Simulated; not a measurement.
DFT, PBE, plane waves, the program's default PAW files: unreconstructed Si(100) slab of 6 layers, 1x1, N adatom, atoms displaced (Si6N), unrelaxed, 7 atoms. Basis and mesh were picked for this test and aren't claimed converged.

- cell = 3.84, 3.84, 18.39 Å; 90, 90, 90°
- distance to the nearest atom = 2.05 to 2.39 Å
- task = single point
- k mesh = 6×6×1
- hamiltonian.xc = pbe
- kind of files = paw
- scf.occupations.method = fermi_dirac
- scf.occupations.width = 0.1 eV
- output.forces = true
- binding of workers (--pin) = off
- k-point pools (--kpoint-pools) = 1
- memory maximum (--max-ram) = 8GiB
- accuracy = medium (default)
- basis.precision = auto (default)
- basis.xc_grid = 2 (default)
- scf.eigensolver.kind = auto (default)
- scf.convergence.dr2_threshold = 1e-07 (default)
- scf.lower_state_search = light (default)
- k-points after symmetry = 20
- bands at the start = 22
- electrons = 29
- plane waves at Γ = 5333
- cutoff (eV) = 420
- FFT grid = 27×27×125
- symmetry operations = 1

Settings of this run: scf.mixing.algorithm = auto, scf.mixing.preconditioner = kerker, scf.algorithm = auto; 4 threads.

| iteration | dr2 (eV) | Hψ |
|---|---|---|
| 1 | 1.58e1 | 3058 |
| 2 | 3.90e1 | 1150 |
| 3 | 5.19e-1 | 1050 |
| 4 | 1.10e0 | 505 |
| 5 | 2.66e-1 | 440 |
| 6 | 4.55e-1 | 528 |
| 7 | 4.59e-1 | 480 |
| 8 | 1.18e-1 | 440 |
| 9 | 3.62e-3 | 440 |
| 10 | 2.33e-3 | 457 |
| 11 | 1.34e-3 | 440 |
| 12 | 6.92e-4 | 442 |
| 13 | 2.90e-4 | 440 |
| 14 | 1.32e-4 | 440 |
| 15 | 1.96e-4 | 440 |
| 16 | 3.63e-5 | 444 |
| 17 | 1.21e-5 | 465 |
| 18 | 2.54e-5 | 556 |
| 19 | 3.05e-6 | 483 |
| 20 | 2.68e-6 | 445 |
| 21 | 3.52e-6 | 440 |
| 22 | 3.92e-7 | 449 |
| 23 | 4.74e-9 | 1654 |

It converged after 23 SCF iterations (all cycles of the run, searches included).

**Question.** Which change of one setting makes this cycle converge in far fewer steps?

**Answer.** One answer among several that fit: scf.mixing.preconditioner = auto (default) (10 SCF iterations (all cycles of the run, searches included)) or scf.mixing.preconditioner = ldos (10 SCF iterations (all cycles of the run, searches included)) or scf.mixing.preconditioner = local_kerker (12 SCF iterations (all cycles of the run, searches included)), all else kept. The other changes of this size gave: scf.mixing.preconditioner = none (15); scf.mixing.preconditioner = kerker_dos (20); scf.mixing.algorithm = broyden (21). The first change moves the result by: energy under 0.001 meV/atom, forces (largest component) 0.027 meV/Å. Counts are of single runs.

Keys are those of the program.
